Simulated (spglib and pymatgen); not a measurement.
## Sm₁₁In₉Ni₄ in Cmmm

Space group Cmmm (No. 65); a = 14.6404 Å, b = 21.9557 Å, c = 3.7054 Å, α = β = γ = 90.00°

```tsv
atom	site	symmetry	x	y	z
Sm	8p	..m	0.2479	0.1687	0.0000
Sm	4i	m2m	0.0000	0.1613	0.0000
Sm	4i	m2m	0.0000	0.3748	0.0000
Sm	4g	2mm	0.3132	0.0000	0.0000
Sm	2a	mmm	0.0000	0.0000	0.0000
In	8q	..m	0.1029	0.2644	0.5000
In	8q	..m	0.1503	0.0699	0.5000
In	2c	mmm	0.0000	0.5000	0.5000
Ni	8q	..m	0.3471	0.1017	0.5000
```

Q: Decompose the zone-centre vibrations into irreducible representations and say which are IR or Raman active.

A: Point group mmm, 24 atoms in the primitive cell, 72 modes. Γ = 11Ag + 11B1g + 5B2g + 6B3g + 4Au + 9B1u + 13B2u + 13B3u. Acoustic: B1u + B2u + B3u. IR active: 8B1u + 12B2u + 12B3u. Raman active: 11Ag + 11B1g + 5B2g + 6B3g. Silent: 4Au. (Labels as in phonopy's character tables, standard setting.)

Coordinates from mp-1191859 of the Materials Project (computed, not measured). Analysis: spglib and pymatgen, 0.01 Å.
